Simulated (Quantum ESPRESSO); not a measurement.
## Cs₂NaBiF₆: field gradients at the nuclei

```yaml
crystal:
  lattice:
    - [0.00000, 4.67263, 4.67263]
    - [4.67263, 0.00000, 4.67263]
    - [4.67263, 4.67263, 0.00000]
  atoms:
    - { symbol: Cs, position: [0.25000, 0.25000, 0.25000] }
    - { symbol: Cs, position: [0.75000, 0.75000, 0.75000] }
    - { symbol: Na, position: [0.50000, 0.50000, 0.50000] }
    - { symbol: Bi, position: [0.00000, 0.00000, 0.00000] }
    - { symbol: F, position: [0.24453, 0.24453, 0.75547] }
    - { symbol: F, position: [0.75547, 0.75547, 0.24453] }
    - { symbol: F, position: [0.75547, 0.24453, 0.24453] }
    - { symbol: F, position: [0.24453, 0.75547, 0.75547] }
    - { symbol: F, position: [0.24453, 0.75547, 0.24453] }
    - { symbol: F, position: [0.75547, 0.24453, 0.75547] }
```
The geometry is a computed Materials Project entry, not a measured one. It is Cs2NaBiF6 in Fm-3m; whether this form has been observed was not checked. Stability against distortions was not tested.

Convention: |Vzz| is the largest principal value, η_Q = (Vxx − Vyy)/Vzz, |C_Q| = |eQVzz/h|. Cores are frozen. Against all-electron runs on small test molecules, this scheme's |Vzz| missed by −6 to +4 % (−29 % in KF) on F. The structure is static (0 K, no zero-point motion).

Quadrupole moments taken as inputs (sizes, barn, from the tables of PySCF and pymatgen): ¹³³Cs 0.00343, ²³Na 0.104, ²⁰⁹Bi 0.516.

Q: What do the calculations give at each independent site (field gradients by the PAW reconstruction of the field gradient on a scalar-relativistic PBE ground state (a modified build of Quantum ESPRESSO, JTH datasets), 30 Ha, k-mesh 4×4×4 through Γ)?

A: 
| site | site symmetry | Vzz (a.u.) | η_Q | ∣C_Q∣ (MHz) |
|---|---|---|---|---|
| Cs (atoms 1, 2) | -43m | 0 | – | 0 (¹³³Cs) |
| Na (atom 3) | m-3m | 0 | – | 0 (²³Na) |
| Bi (atom 4) | m-3m | 0 | – | 0 (²⁰⁹Bi) |
| F (atoms 5, 6, 7, 8, 9, 10) | 4mm | 0.531 | 0.00 | – |
